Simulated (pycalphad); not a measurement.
Effect of Zn content in Mg-Cu-Zn

Source of the numbers: pycalphad with the COST 507 light-alloy database (1999); pressure 1 atm. The data set is of 1999 and partly superseded. Amounts are mole fractions of atoms.

Question: One of these alloys has its liquidus at 632 °C, its solidus at 448 °C, and holds hcp 0.98, LAVES_C15 0.02 at 277 °C. Which?
(A) Mg-0.62Cu-0.83Zn (at.%)
(B) Mg-0.62Cu-3.32Zn (at.%)
(C) Mg-0.62Cu-2.49Zn (at.%)
(D) Mg-0.62Cu-1.66Zn (at.%)

Answer: D, Mg-0.62Cu-1.66Zn (at.%). The others: Mg-0.62Cu-0.83Zn (at.%), liquidus 638, solidus 440; Mg-0.62Cu-2.49Zn (at.%), liquidus 625, solidus 436; Mg-0.62Cu-3.32Zn (at.%), liquidus 618, solidus 409

Database names, with the compositions (at.%) that they take in these runs: LAVES_C15: Zn 32-45 Mg 33 Cu 22-34.
